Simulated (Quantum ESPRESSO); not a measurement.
# Parameter sweep on AlH3 (Fd-3m, 16 atoms in the cell)

```
AlH3
1.0
   -4.48935     0.00000     4.48935
    0.00000     4.48935     4.48935
   -4.48935     4.48935     0.00000
Al H
4 12
Direct
  0.62500   0.12500   0.12500
  0.12500   0.12500   0.62500
  0.12500   0.62500   0.12500
  0.12500   0.12500   0.12500
  0.80509   0.80509   0.19491
  0.05509   0.05509   0.44491
  0.19491   0.19491   0.80509
  0.44491   0.44491   0.05509
  0.19491   0.80509   0.80509
  0.44491   0.05509   0.05509
  0.80509   0.19491   0.19491
  0.05509   0.44491   0.44491
  0.80509   0.19491   0.80509
  0.05509   0.44491   0.05509
  0.19491   0.80509   0.19491
  0.44491   0.05509   0.44491
```

Base run A: PBEsol, GBRV 1.5 ultrasoft (PBESOL) pseudopotentials in Quantum ESPRESSO, self-consistent single point.

Its settings: ecutwfc = 40 Ry; ecutrho = 200 Ry; occupations = fixed; potentials = {Al: al_pbesol_v1.uspp.F.UPF, H: h_pbesol_v1.4.uspp.F.UPF}; K_POINTS = automatic 5 5 5 0 0 0; nbnd = 16; conv_thr = 1e-10 Ry.

The starting cell comes from a database of computed structures (which also holds hypothetical and non-ambient phases and stackings), without a prior relaxation at this level.

ΔF is the free energy per atom less that of run A. 

```json
[
 {"run": "A", "change": "base", "ΔF (meV/atom)": "0.00", "pressure (GPa)": "1.29", "largest force (eV/Å)": "0.111", "gap on the mesh (eV)": "3.100", "iterations": "8"},
 {"run": "B", "change": "diagonalization: default → cg", "ΔF (meV/atom)": "0.00", "pressure (GPa)": "1.29", "largest force (eV/Å)": "0.111", "gap on the mesh (eV)": "3.100", "iterations": "9"},
 {"run": "C", "change": "diagonalization: default → paro", "ΔF (meV/atom)": "0.00", "pressure (GPa)": "1.29", "largest force (eV/Å)": "0.111", "gap on the mesh (eV)": "3.100", "iterations": "8"},
 {"run": "D", "change": "diagonalization: default → rmm-davidson", "ΔF (meV/atom)": "0.00", "pressure (GPa)": "1.29", "largest force (eV/Å)": "0.111", "gap on the mesh (eV)": "3.100", "iterations": "8"},
 {"run": "E", "change": "diagonalization: default → rmm-paro", "ΔF (meV/atom)": "0.00", "pressure (GPa)": "1.29", "largest force (eV/Å)": "0.111", "gap on the mesh (eV)": "3.100", "iterations": "10"},
 {"run": "F", "change": "diago_david_ndim: default → 3", "ΔF (meV/atom)": "0.00", "pressure (GPa)": "1.29", "largest force (eV/Å)": "0.111", "gap on the mesh (eV)": "3.100", "iterations": "8"},
 {"run": "G", "change": "diago_david_ndim: default → 4", "ΔF (meV/atom)": "0.00", "pressure (GPa)": "1.29", "largest force (eV/Å)": "0.111", "gap on the mesh (eV)": "3.100", "iterations": "8"},
 {"run": "H", "change": "diago_full_acc: default → true", "ΔF (meV/atom)": "0.00", "pressure (GPa)": "1.29", "largest force (eV/Å)": "0.111", "gap on the mesh (eV)": "3.100", "iterations": "8"}
]
```

Runs B, C, D, E, F, G, H reached the same state as A (within 1 meV/atom).
